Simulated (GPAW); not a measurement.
```xyz
8
Lattice="2.5911 1.4960 5.0097 -2.5911 1.4960 5.0097 0.0000 -2.9919 5.0097" Properties=species:S:1:pos:R:3 pbc="T T T"
Cd     0.0196     0.0265     7.5447
Pb     0.0080    -0.0078     0.0063
F     -0.9628    -1.4660     8.8133
F      0.9391     1.4542     6.1862
F      1.7437    -0.0807     8.8236
F     -1.7573     0.0464     6.2185
F     -0.8125     1.5712     8.7894
F      0.8221    -1.5438     6.2198
```

Level of theory: LDA (Perdew-Wang 92), GPAW PAW datasets LDA (gpaw-data 1.0.1) (plane waves; GPAW).

The set-up and first iterations of a GPAW log for CdPbF₆ (P1, 8 atoms in the cell):

```
Input parameters:
  convergence: {bands: -2}
  kpts: [3 3 3]
  maxiter: 120
  mode: {ecut: 900.0000000000001,
         name: pw}
  nbands: -4
  occupations: {fixmagmom: False,
                name: fermi-dirac,
                width: 0.01}
  symmetry: {symmorphic: False,
             tolerance: 0.0005}

species:
  Cd:
    name: Cadmium
    Z: 48.0
    valence: 12
    core: 36
    charge: 0.0
    file: Cd.LDA.gz

    # Using partial waves for Cd as LCAO basis

  Pb:
    name: Lead
    Z: 82.0
    valence: 14
    core: 68
    charge: 0.0
    file: Pb.LDA.gz

    # Using partial waves for Pb as LCAO basis

  F:
    name: Fluorine
    Z: 9.0
    valence: 7
    core: 2
    charge: 0.0
    file: F.LDA.gz

    # Using partial waves for F as LCAO basis

Reference energy: -735200.653036  # eV

Spin-paired calculation

Convergence criteria:
 Maximum [total energy] change in last 3 cyles: 0.0005 eV / valence electron
   [... lines left out ...]

Hamiltonian:
  XC and Coulomb potentials evaluated on a 84*84*84 grid
  External potential:
    NoExternalPotential

Number of atoms: 8
Number of atomic orbitals: 42
Number of bands in calculation: 38
Number of valence electrons: 68
Bands to converge: 36

Density initialized from atomic densities
  38 bands from LCAO basis set

Atomic positions and initial magnetic moments

Positions:
   0 Cd     0.019646    0.026469    7.544710    ( 0.0000,  0.0000,  0.0000)
   1 Pb     0.008038   -0.007803    0.006332    ( 0.0000,  0.0000,  0.0000)
   2 F     -0.962775   -1.465995    8.813281    ( 0.0000,  0.0000,  0.0000)
   3 F      0.939147    1.454219    6.186196    ( 0.0000,  0.0000,  0.0000)
   4 F      1.743710   -0.080667    8.823591    ( 0.0000,  0.0000,  0.0000)
   5 F     -1.757295    0.046350    6.218543    ( 0.0000,  0.0000,  0.0000)
   6 F     -0.812544    1.571207    8.789365    ( 0.0000,  0.0000,  0.0000)
   7 F      0.822077   -1.543780    6.219811    ( 0.0000,  0.0000,  0.0000)

Unit cell:
           periodic     x           y           z      points  spacing
  1. axis:    yes    2.591071    1.495955    5.009698    42     0.1024
  2. axis:    yes   -2.591071    1.495955    5.009698    42     0.1024
  3. axis:    yes    0.000000   -2.991911    5.009698    42     0.1024

  Lengths:   5.835118   5.835118   5.835118
  Angles:   52.724852  52.724852  52.724858

Effective grid spacing dv^(1/3) = 0.1163
     iter     time        total  log10-change:
                         energy   eigst   dens
iter:   1 --:--:--   -40.178087   +0.05
iter:   2 --:--:--   -39.238361   -0.96  -1.10
iter:   3 --:--:--   -36.526662   -0.10  -1.15
iter:   4 --:--:--   -36.740937   -0.38  -1.44
iter:   5 --:--:--   -36.509708   -0.58  -1.57
iter:   6 --:--:--   -36.334762   -1.25  -1.90
iter:   7 --:--:--   -36.366238   -1.88  -2.39
iter:   8 --:--:--   -36.324793   -2.33  -2.19
iter:   9 --:--:--   -36.324777   -3.85  -2.62
iter:  10 --:--:--   -36.319874c  -2.82  -2.63
iter:  11 --:--:--   -36.319744c  -3.30  -3.20
iter:  12 --:--:--   -36.319698c  -4.96  -3.47
iter:  13 --:--:--   -36.319903c  -3.80  -3.53
iter:  14 --:--:--   -36.319639c  -4.47  -3.31
```

Question: How does the run end?

Answer: The run converged in 28 iterations. Its thresholds were met; that alone does not show that basis and mesh suffice. It ends on: free energy E − TS (from the program's reference atoms) -36.3196 eV; top of the valence band (on the code's own zero) -0.20 eV; gap on the k-point mesh 2.43 eV; largest force (vector length) 0.558 eV/Å. The log goes on:

```
   [... 2 lines left out ...]
iter:  17 --:--:--   -36.319621c  -5.33  -3.66
iter:  18 --:--:--   -36.319612c  -6.49  -3.76
iter:  19 --:--:--   -36.319609c  -6.43  -3.88
iter:  20 --:--:--   -36.319600c  -5.63  -3.93
iter:  21 --:--:--   -36.319599c  -6.25  -4.28c
iter:  22 --:--:--   -36.319598c  -6.84  -4.34c
iter:  23 --:--:--   -36.319598c  -6.49  -4.38c
iter:  24 --:--:--   -36.319597c  -6.42  -4.50c
iter:  25 --:--:--   -36.319597c  -7.35  -4.76c
iter:  26 --:--:--   -36.319597c  -6.41  -4.81c
iter:  27 --:--:--   -36.319597c  -6.72  -4.68c
iter:  28 --:--:--   -36.319597c  -7.61c -5.26c
Converged after 28 iterations.

Dipole moment: (-0.470390, 0.148559, -0.649498) |e|*Ang

Energy contributions relative to reference atoms: (reference = -735200.653036)

Kinetic:        +83.484595
Potential:      -74.245452
External:        +0.000000
XC:             -45.015386
Entropy (-ST):   -0.000000
Local:           -0.543353
SIC:             +0.000000
--------------------------
Free energy:    -36.319597
Extrapolated:   -36.319597

Showing only first 2 kpts
 Kpt  Band  Eigenvalues  Occupancy
  0    32     -0.23603    2.00000
  0    33     -0.20112    2.00000
  0    34      2.23119    0.00000
  0    35      7.70342    0.00000

  1    32     -0.64614    2.00000
  1    33     -0.44385    2.00000
  1    34      3.29389    0.00000
  1    35      6.77563    0.00000

Fermi level: 0.68762

Gap: 2.432 eV
Transition (v -> c):
  (s=0, k=0, n=33, [0.00, 0.00, 0.00]) -> (s=0, k=0, n=34, [0.00, 0.00, 0.00])
No difference between direct/indirect transitions
   [... lines left out ...]
  1 Pb    0.04383    0.08616    0.25261
  2 F     0.46373   -0.02847   -0.30830
  3 F    -0.35636    0.06139    0.22715
  4 F     0.00827    0.22356   -0.04818
  5 F     0.18564   -0.09870    0.15555
  6 F    -0.17698   -0.12378   -0.06703
  7 F    -0.00207    0.11988    0.11084

Stress tensor:
    -0.001780     0.000161     0.005324
     0.000161     0.004540     0.000589
     0.005324     0.000589     0.000660
Stress (GPa, Voigt): [-0.2852  0.7274  0.1058  0.0944  0.853   0.0257]
```

For comparison: a first run was changed to give this one (lattice scaled by 0.98), and from it to this one the free energy drops by 9.4 meV/atom, the largest force goes from 0.376 to 0.558 eV/Å and the gap on the mesh goes from 2.258 to 2.432 eV.

The starting cell comes from a database of computed structures (which also holds hypothetical and non-ambient phases and stackings), without a prior relaxation at this level. Its atoms were displaced at random from the sites of space group no. 148. For this run, on top of that: lattice scaled by 0.98. Spin-orbit coupling is off.

The run was DFT LDA (Perdew-Wang 92), plane waves, GPAW PAW datasets LDA (gpaw-data 1.0.1). Main settings of its input:

- mode = pw
- ecut = 900 eV
- xc = LDA
- kpts = 3 3 3
- mesh shift (steps) = 0 0 0
- occupations.name = fermi-dirac
- occupations.width = 0.01 eV
- nbands = -4
- convergence.bands = -2
- symmetry.symmorphic = false
- symmetry.tolerance = 0.0005
- maxiter = 120
